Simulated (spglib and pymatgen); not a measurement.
## NdMn₃V₄O₁₂ in Im-3

Space group Im-3 (No. 204); a = b = c = 7.5739 Å, α = β = γ = 90.00°

```tsv
atom	site	symmetry	x	y	z
Nd	2a	m-3.	0.0000	0.0000	0.0000
Mn	6b	mmm..	0.0000	0.0000	0.5000
V	8c	.-3.	0.2500	0.2500	0.2500
O	24g	m..	0.0000	0.2964	0.1884
```

State what symmetry allows for the dielectric, piezoelectric and elastic tensors.


```
Item                                                                                    Value
------------------------  -------------------------------------------------------------------
Point group                                                                               m-3
Centre of inversion                                                                       yes
Chiral (Sohncke) group                                                                     no
Spontaneous polarisation                                                            forbidden
Dielectric tensor                                       1 independent; non-zero ε11, ε22, ε33
Piezoelectric tensor                                                                 all zero
Elastic tensor            3 independent; non-zero C11, C12, C13, C22, C23, C33, C44, C55, C66
```

(Cartesian frame: a along x, b in the xy plane; Voigt indices.)

Structure: Materials Project mp-1105305, relaxed with DFT. By spglib and pymatgen, symprec 0.01 Å.
